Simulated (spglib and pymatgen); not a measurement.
Space group P4/nmm, origin choice 1 (No. 129); a = b = 3.6819 Å, c = 7.2265 Å, α = β = γ = 90.00°

```tsv
atom	site	symmetry	x	y	z
Zr	2c	4mm	0.0000	0.5000	0.3589
V	2a	-4m2	0.0000	0.0000	0.0000
Si	2c	4mm	0.5000	0.0000	0.2442
```

Question: Expand the sites to the full conventional cell.

Answer: 6 atoms, in fractional coordinates:

```tsv
atom	x	y	z
Zr	0.0000	0.5000	0.3589
Zr	0.5000	0.0000	0.6411
V	0.0000	0.0000	0.0000
V	0.5000	0.5000	0.0000
Si	0.0000	0.5000	0.7558
Si	0.5000	0.0000	0.2442
```

Structure: Materials Project mp-5541, relaxed with DFT. Worked out with spglib and pymatgen to 0.01 Å.
